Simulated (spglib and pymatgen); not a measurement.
Simulated powder pattern, Cu Kα, λ = 1.54184 Å (kinematic, ideal powder, no thermal factors, no anomalous dispersion; the 14 strongest lines at most, above 1 %, up to 2θ = 90°):

```
2θ (°)  I/Imax (%)
------  ----------
14.56          2.9
28.09          1.3
29.36          100
34.03           35
37.19          4.1
44.69          1.7
48.90           48
51.29          1.3
58.06           44
60.91           10
71.65          7.0
79.26           18
81.75           15
```

Problem. Which structure gives this pattern?
A) Yb3SnO, Pm-3m (No. 221), a = b = c = 4.7685 Å, α = β = γ = 90.00°
B) YbSnIr, P-62m (No. 189), a = b = 7.2985 Å, c = 4.1886 Å, α = β = 90.00°, γ = 120.00°
C) Yb2Sn2O7, Fd-3m, origin choice 1 (No. 227), a = b = c = 10.5372 Å, α = β = γ = 90.00°
D) YbAsO4, I4₁/amd, origin choice 1 (No. 141), a = b = 7.2218 Å, c = 6.4243 Å, α = β = γ = 90.00°

Solution. C, Yb2Sn2O7, Fd-3m, origin choice 1 (No. 227), a = b = c = 10.5372 Å, α = β = γ = 90.00°

Other candidates: YbSnIr, DFT-relaxed, Materials Project mp-1079709; Yb3SnO, DFT-relaxed, Materials Project mp-11651; YbAsO4, DFT-relaxed, Materials Project mp-12387.

The structure is the DFT-relaxed one (GGA, GGA+U or r2SCAN) of Materials Project entry mp-20342. Worked out with spglib and pymatgen to 0.01 Å.
